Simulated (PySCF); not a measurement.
Gas-phase reaction: 3 SiHCl₃ + Si ⇌ 2 SiCl₃ + H₃SiSiCl₃

Method: PySCF energies (xtb for GFN2) plus ideal-gas RRHO corrections (1 bar). † marks an energy on the PBE0/def2-TZVP geometry and frequencies; other levels use their own. CCSD(T) freezes the core. Open shells (unrestricted): Si (multiplicity 3), SiCl₃ (multiplicity 2); the rest are closed-shell singlets. GFN2 has no spin-polarisation term. Spin-orbit splitting is ignored; it lowers the true energy and changes the entropy of Si. H₃SiSiCl₃: computed as isolated molecules; such fragments, hydroxides, amides, oligomers or adducts are transient or little studied in the gas. CCSD(T) isn't extrapolated to the basis-set limit.

| level | ΔH°(298 K), kJ |
|---|---|
| CCSD(T)/def2-SVP† | ? |
| GFN2-xTB | -69 |
| PBE/def2-SVP | ? |
| PBE/def2-TZVP† | -126 |
| PBE0/def2-QZVP† | ? |
| PBE0/def2-SVP† | -107 |
| PBE0/def2-TZVP | -108 |
| r2SCAN/def2-TZVP† | ? |
| LDA/def2-TZVP† | -154 |
| ωB97M-V/def2-TZVP† | -73 |
| ωB97X-V/def2-TZVP† | -90 |

Task: Complete the blanks.

Result: 
- CCSD(T)/def2-SVP†, ΔH°(298 K), kJ: -37
- PBE/def2-SVP, ΔH°(298 K), kJ: -130
- PBE0/def2-QZVP†, ΔH°(298 K), kJ: -108
- r2SCAN/def2-TZVP†, ΔH°(298 K), kJ: -125
